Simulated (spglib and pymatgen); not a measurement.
**MgCd structure problem**

```yaml
crystal:
  lattice:
    - [3.31429, 0.00000, 0.00000]
    - [0.00000, 3.31429, 0.00000]
    - [0.00000, 0.00000, 3.83554]
  atoms:
    - { symbol: Mg, position: [0.50000, 0.50000, 0.50000] }
    - { symbol: Cd, position: [0.00000, 0.00000, 0.00000] }
```

Question: Compute the reciprocal basis b1, b2, b3 (a_i·b_j = 2π δ_ij).

Answer: rows in 1/Å:
```
1.8958  0.0000  0.0000
0.0000  1.8958  0.0000
0.0000  0.0000  1.6381
```

Zone volume 5.888 Å⁻³.

Question: Reduce the Γ-centred 10×10×10 Monkhorst–Pack mesh by symmetry and time reversal: how many points are left?

Answer: 126 of 1000.

Structure: Materials Project mp-1039124, relaxed with DFT. Worked out with spglib and pymatgen to 0.01 Å.
